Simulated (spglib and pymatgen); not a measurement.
**CeSi$_{2}$: one structure**

Space group I4₁/amd, origin choice 1 (No. 141); a = b = 4.1799 Å, c = 13.9848 Å, α = β = γ = 90.00°

```csv
atom,site,symmetry,x,y,z
Ce,4b,-4m2,0.0000,0.0000,0.5000
Si,8e,2mm.,0.0000,0.0000,0.0841
```

Problem. Which reflections appear in the electron diffraction pattern down [010]?

Solution. one of each Friedel pair, out to 0.69 1/Å (kinematic intensities, thin crystal, no double diffraction; above 0.5 % of the strongest):

```csv
hkl,g (1/Å),d (Å),I (%)
101,0.250,4.005,5.8
1 0 -1,0.250,4.005,5.8
004,0.286,3.496,30
103,0.321,3.112,36
1 0 -3,0.321,3.112,36
105,0.430,2.325,57
1 0 -5,0.430,2.325,57
200,0.478,2.090,100
107,0.555,1.803,32
1 0 -7,0.555,1.803,32
204,0.557,1.794,11
2 0 -4,0.557,1.794,11
008,0.572,1.748,12
109,0.687,1.456,7.7
1 0 -9,0.687,1.456,7.7
```

The structure is the DFT-relaxed one (GGA, GGA+U or r2SCAN) of Materials Project entry mp-1898. (spglib and pymatgen; tolerance 0.01 Å.)
